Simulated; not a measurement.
Input and output of a self-consistent single point for YP (P1, 2 atoms in the cell) (unnamed code)

Computed with LDA (PW92), default PAW files made with PBE (plane waves; the unnamed code).

This input was run:

Input for the unnamed code:
```yaml
# YP
crystal:
  lattice:
    - [3.33839100, 0.00000000, 0.00000000]
    - [0.00000000, 3.33839100, 0.00000000]
    - [0.00000000, 0.00000000, 3.33839100]
  atoms:
    - { symbol: Y, position: [-0.00766700, -0.02702900, -0.00371200] }
    - { symbol: P, position: [0.50766700, 0.52702900, 0.50371200] }
basis:
  ecutwfc: 420.0
kpoints:
  mp_grid:
    grid: [10, 10, 10]
    shift: [0.5, 0.5, 0.5]
hamiltonian:
  xc: lda
  pseudopotentials:
    kind: paw
scf:
  occupations:
    method: methfessel_paxton
    width: 0.136
output:
  forces: true
  eigenvalues: true
  stress: true
```

Log, with long lists cut:

```
WARN dft: RAYON_NUM_THREADS=1 ignored (pool sized by the plan → 1); use --threads N
Pseudopotentials: kind: paw
Pseudopotential: Y, paw, valence charge 11
Pseudopotential: P, paw, valence charge 5
Crystal: 2 atoms, lattice volume = 37.206 Å³
Basis set: ecut = 420 eV, 739 PW (Γ)
Bands: 12, of which v1, the nominal top of the filled ones, is band 8 counted from 1 (7 counted from 0)
Symmetry: 1 space group operations
Space group: P1 (ITA 1), of the structure as read, at distance tolerance 3.3e-5 Å
k-points: 500 of 1000 (time reversal used)
PAW frozen core: Y, regenerated for the run's functional, and the local potential with it
PAW frozen core: P, regenerated for the run's functional, and the local potential with it
Initial density: superposition of atomic densities (neutral atoms: chi_scale 0, normalization atom), corrected by the library's trained network
Initial wavefunctions: pseudopotential atomic-orbital guess
Eigensolver: davidson
Functional: x = slater, c = lda
SCF iter   1: F=—  HF=-4473.793861 eV  |F-HF|=—  |Δ(HF+E_count)|=         —  Δρ=6.84e-3  dr2=1.03e-2  ethr=1.77e-3  ⟨swp⟩=5.1  Hψ=35856  notcnv=0
all-band conjugate gradients solve this SCF's bands
preconditioner: auto → none
SCF iter   2: F=—  HF=-4473.791780 eV  |F-HF|=—  |Δ(HF+E_count)|=   2.08e-3  S|Δr|=    0.00e0  Δρ=3.80e-3  dr2=3.38e-3  ethr=6.45e-5  ⟨swp⟩=1.1  Hψ=10179  notcnv=0
SCF iter   3: F=—  HF=-4473.791274 eV  |F-HF|=—  |Δ(HF+E_count)|=   5.06e-4  S|Δr|=    0.00e0  Δρ=3.57e-4  dr2=7.50e-5  ethr=2.11e-5  ⟨swp⟩=2.0  Hψ=7464  notcnv=0
SCF iter   4: F=—  HF=-4473.791253 eV  |F-HF|=—  |Δ(HF+E_count)|=   2.13e-5  S|Δr|=    0.00e0  Δρ=1.06e-4  dr2=3.56e-6  ethr=4.69e-7  ⟨swp⟩=2.2  Hψ=9187  notcnv=0
SCF iter   5: F=—  HF=-4473.791252 eV  |F-HF|=—  |Δ(HF+E_count)|=   8.59e-7  S|Δr|=    0.00e0  Δρ=2.77e-5  dr2=2.20e-7  ethr=2.22e-8  ⟨swp⟩=2.0  Hψ=7614  notcnv=0
SCF iter   6: F=-4473.791252 eV  HF=-4473.791252 eV  |F-HF|=8.02e-9  |Δ(HF+E_count)|=   6.23e-8  S|Δr|=    0.00e0  Δρ=5.93e-6  dr2=1.21e-8  ethr=6.25e-10  ⟨swp⟩=5.1  Hψ=25247  notcnv=0
SCF 1 converged in 6 iterations: F = -4473.791252 eV  dr2 = 1.21e-8
SCF converged after 6 iterations
Stability not checked (fill_not_monotonic)
Free energy (F): -4473.791252 eV
Harris-Foulkes:  -4473.791252 eV  (|F-HF|=8.02e-9)
Internal energy: -4473.789817 eV  (E = F + TS)
E sigma→0 (E₀):  -4473.790893 eV
Entropy (-TS):   -0.001435 eV (-0.717 meV/atom)
Fermi energy:    12.562679 eV
Step filling:    the computed levels leave a gap of 0.0027 eV = 0.0 smearing widths
--- Per-component energies (eV) ---
  E_band       = -52.379139
  E_kinetic    = 382.959369
  E_local      = -531.533578  (includes V_loc(G=0)·N_el)
  E_nonlocal   = 89.843014
  E_hartree    = 167.911894
  E_xc         = -236.636460
  E_vxc        = -264.295655  (∫ρ·V_xc dr)
  E_paw        = -3264.729124  (= ΣΔE_a)
  E_vpaw       = -65.175424  (= ΣTr[D̂ρ^β])
  E_aug_tail   = 0.000005  (compensation charges beyond the density's cutoff)
  E_ewald      = -1082.051875
  E_core_change = 0.446937  (= ΣΔE_core)
  E_smearing   = -0.001435  (= −TS)
  E_closure    = -0.000000  (closes the sum)
  Σ components = -4473.791252   (vs F -4473.791252, Δ=0.00e0)
--- Forces (eV/Å), atoms counted from 1 ---
  atom   1  Y      0.19109891     0.55894262     0.09377191
  atom   2  P     -0.19109752    -0.55892817    -0.09377114
  max |Σ_I F_I| component: 1.45e-5 eV/Å
--- Stress (GPa, compression-positive) ---
        8.512232       0.445008       0.069080
        0.445008       5.562200       0.217410
        0.069080       0.217410       8.765403
  P = ⅓ Tr σ = 7.6133 GPa (76.133 kbar)
  The stress holds the Pulay correction. Without it, at fixed plane waves, as pw.x and ABINIT print it: P = 7.5880 GPa
--- Band table (eV; the first three rows and the last of 500) ---
  k-point 0: bands = ["-29.6770", "-9.5540", "-9.5312", "-9.5296", "1.0024", "10.9720", "11.1862", "12.5005", "13.1318", "13.4482", "16.9627", "17.0634"]
  k-point 1: bands = ["-29.6664", "-9.6763", "-9.5360", "-9.5168", "1.2830", "10.3375", "11.1589", "12.1856", "13.0552", "13.7956", "16.7786", "17.3794"]
  k-point 2: bands = ["-29.6490", "-9.8952", "-9.5143", "-9.4952", "1.7844", "9.0672", "11.3569", "11.9907", "12.7013", "14.7442", "16.8269", "17.9185"]
  k-point 499: bands = ["-29.6207", "-10.2293", "-9.4774", "-9.4601", "2.8684", "7.0571", "11.3399", "11.6230", "12.6652", "17.2321", "17.5102", "17.9468"]
```

The run converged in 6 iterations.

The starting cell was generated: these elements placed on a structure prototype, without a prior relaxation; it need not be a known phase or ordering of this composition. Its atoms were displaced at random. With a pressure of about 8 GPa the cell is away from its equilibrium volume at this level. The unnamed code's pressure includes its estimate of the finite-basis (Pulay) stress.
